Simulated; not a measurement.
Checking a run of the unnamed code on TlNiCl3 (P6_3/mmc, 10 atoms in the cell). The aim is a self-consistent single point with DFT, PBEsol, plane waves, default PAW files made with PBE.

Cell that was meant: a = 6.8608 Å, b = 6.8608 Å, c = 5.8613 Å, α = 90.00°, β = 90.00°, γ = 120.00°.

Part of the input:

Input for the unnamed code:
```yaml
    - { symbol: Cl, position: [0.84042500, 0.68085000, 0.75000000] }
    - { symbol: Cl, position: [0.84042500, 0.15957500, 0.75000000] }
    - { symbol: Cl, position: [0.15957500, 0.84042500, 0.25000000] }
basis:
  ecutwfc: 105.0
kpoints:
  mp_grid: { grid: [5, 5, 5] }
hamiltonian:
[...]
magnetization:
  spin_polarized: true
scf:
  occupations: { method: gaussian, width: 0.02 }
output:
  forces: true
  eigenvalues: true
```

Output (repeated stretches shortened):

```
   [... lines left out ...]
PAW frozen core: Cl, regenerated for the run's functional, and the local potential with it
Initial density: superposition of atomic densities (chi_scale 0.1, normalization cell, long waves kept (reshape's long-wave potential 0.03 eV rms))
Starting moments: Σ|m| = 4 μB on 2 of 10 sites
Initial wavefunctions: pseudopotential atomic-orbital guess
Eigensolver: davidson
Functional: x = pbesol(κ = 0.804, μ = 0.12345679012345678), c = pbesol(β = 0.046)
SCF iter   1: F=—  HF=-39943.440898 eV  |F-HF|=—  |Δ(HF+E_count)|=         —  Δρ=5.22e-1 (↑5.22e-1 ↓3.59e-1)  dr2=1.39e3  dr2_m=1.58e1  M=0.238 μB ∫|m|=0.796 μB  β_m=0.30  ethr=3.10e-3  ⟨swp⟩=9.0  Hψ=8298  notcnv=0  defer=1
Mixer restart at iter 1: flushing history
all-band conjugate gradients solve this SCF's bands
preconditioner: auto → Kerker (q_TF=auto, 2.375 Å⁻¹)
   [... lines left out ...]
SCF iter  17: F=—  HF=-39413.211529 eV  |F-HF|=—  |Δ(HF+E_count)|=   2.39e-8  Δρ=3.10e-6 (↑1.88e-6 ↓3.10e-6)  dr2=6.77e-8  dr2_m=2.99e-9  M=2.366 μB ∫|m|=2.406 μB  β_m=1.00  ethr=9.38e-10  ⟨swp⟩=2.0  Hψ=2443  notcnv=0  defer=179
SCF iter  18: F=-39413.211529 eV  HF=-39413.211529 eV  |F-HF|=1.03e-9  |Δ(HF+E_count)|=  1.82e-10  Δρ=9.60e-7 (↑4.35e-7 ↓9.60e-7)  dr2=3.93e-9  dr2_m=4.93e-10  M=2.366 μB ∫|m|=2.406 μB  ethr=6.51e-11  ⟨swp⟩=11.5  Hψ=8538  notcnv=0
SCF 1 converged in 18 iterations: F = -39413.211529 eV  dr2 = 3.93e-9
Magnetization: 2.3663 μB (53.1831 up, 50.8169 down)
Absolute magnetization: 2.4045 μB (∫|ρ↑−ρ↓|, with the PAW one-centre terms)
Spin contamination: 0.0055 ħ² per cell (⟨S²⟩ above its minimum at these occupations)
Per-site moments (μB) at R_I (Å): [(0.0009640104737993194, 1.4154586185036149), (0.000964010473799268, 1.4154586185036149), (0.03194012678751859, 0.9885346693415159), (0.031940126787518654, 0.9885346693415159), (0.2871027055191093, [...]
Free energy (F): -39413.211529 eV
Internal energy: -39413.208940 eV  (E = F + TS)
E sigma→0 (E₀):  -39413.210234 eV
Entropy (-TS):   -0.002589 eV (-0.259 meV/atom)
Fermi energy:    4.973052 eV
--- Forces (eV/Å), atoms counted from 1 ---
   [... lines left out ...]
  atom  10  Cl    -3.15405555     1.82099482     0.00000000
--- Stress (GPa, compression-positive) ---
      -47.948380       0.000000       0.000000
        0.000000     -47.948380       0.000000
        0.000000       0.000000     -88.655619
  P = ⅓ Tr σ = -61.5175 GPa (-615.175 kbar)
  The stress holds the Pulay correction. Without it, at fixed plane waves, as pw.x and ABINIT print it: P = -1866.2968 GPa
```

**Question.** Is anything amiss in this input, and did it matter?

**Answer.** The run is not sound. The fault is a basis or grid far too coarse for these potentials. Far below the cutoff that the potentials were made for, the basis cannot represent the orbitals near the nuclei, and energies, forces and above all the stress go wrong. To fix it, restore the cutoff that the potentials need and check convergence. The run converged in 18 iterations without an error; against the sound input the free energy goes up by 116 eV/atom, the pressure goes from -2.12 to -61.52 GPa, the largest force goes from 0.310 to 3.642 eV/Å, no clean gap remains on the mesh (levels overlap or are partly filled), against 0.74 eV before and the size of the net moment goes from 0.40 to 0.24 μB/atom. At a fixed set of plane waves, without the program's Pulay estimate, the pressure is -1866.30 GPa against -2.14 GPa.

An input that runs soundly differs in these lines (not the only fix; some lines may just follow from the change or write a value another way):
```diff
-basis:
-  ecutwfc: 105.0
-  occupations: { method: gaussian, width: 0.02 }
+  occupations: { method: gaussian, width: 0.0015 Ry }
```

With that input, the run converged in 12 iterations: free energy E − TS (on the zero of these files) -40573.4378 eV; top of the valence band (on the code's own zero) 5.25 eV; gap on the k-point mesh 0.74 eV; pressure -2.12 GPa; largest force (vector length) 0.310 eV/Å (DFT, PBEsol, plane waves, default PAW files made with PBE).

On the sound input: the starting cell comes from a database of computed structures (which also holds hypothetical and non-ambient phases and stackings), without a prior relaxation at this level. Spin-orbit coupling is off. The magnetic order is the one reached from the typed start; others were not searched systematically. The unnamed code's pressure includes its estimate of the finite-basis (Pulay) stress.
